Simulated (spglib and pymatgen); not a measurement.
## SnAu₅: one structure

Space group R32, hexagonal axes (No. 155); a = b = 5.101 Å, c = 14.741 Å, α = β = 90.00°, γ = 120.00°

```json
[
 {"atom": "Sn", "site": "3a", "symmetry": "32", "x": "0.0000", "y": "0.0000", "z": "0.0000"},
 {"atom": "Au", "site": "6c", "symmetry": "3.", "x": "0.0000", "y": "0.0000", "z": "0.3299"},
 {"atom": "Au", "site": "9e", "symmetry": ".2", "x": "0.3292", "y": "0.3292", "z": "0.5000"}
]
```

### Question
Compute the powder pattern for Fe Kα radiation (λ = 1.93735 Å).

### Answer
Simulated powder pattern, Fe Kα, λ = 1.93735 Å (kinematic, ideal powder, no thermal factors, no anomalous dispersion; the 30 strongest lines at most, above 1 %, up to 2θ = 90°):

```
2θ (°)  d (Å)  I/Imax (%)         hkl
------  -----  ----------  ----------
26.46   4.232         1.8  (1 0 -1 1)
29.62   3.789         1.5  (0 1 -1 2)
44.64   2.551          24  (1 1 -2 0)
46.44   2.457          28      (0006)
46.53   2.452         1.1  (0 1 -1 5)
50.67   2.264         100  (1 1 -2 3)
66.38   1.769          16  (1 1 -2 6)
82.26   1.473          18  (3 0 -3 0)
89.31   1.378          23  (1 1 -2 9)
```

Coordinates from mp-30418 of the Materials Project (computed, not measured). Worked out with spglib and pymatgen to 0.01 Å.
